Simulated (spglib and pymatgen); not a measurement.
**CeBiS2O: a form to analyse**

CeBiS₂O: tetragonal, a = 4.0155 Å, b = 4.0155 Å, c = 13.6146 Å, α = 90.00°, β = 90.00°, γ = 90.00°.

Question: Compute d for (3 -2 1) and (313) and their interplanar angle.

Answer: d(3 -2 1) = 1.110 Å, d(313) = 1.223 Å, angle between normals 52.3°; both lie in the zone [-7 -6 9].

Question: Compute d for (-1 2 0) and (103) and their interplanar angle.

Answer: d(-1 2 0) = 1.796 Å, d(103) = 3.007 Å, angle between normals 109.6°; both lie in the zone [6 3 -2].

Question: Compute d for (323) and (0 -2 3) and their interplanar angle.

Answer: d(323) = 1.082 Å, d(0 -2 3) = 1.836 Å, angle between normals 113.3°; both lie in the zone [4 -3 -2].

The structure is the DFT-relaxed one (GGA, GGA+U or r2SCAN) of Materials Project entry mp-610469. By spglib and pymatgen, symprec 0.01 Å.
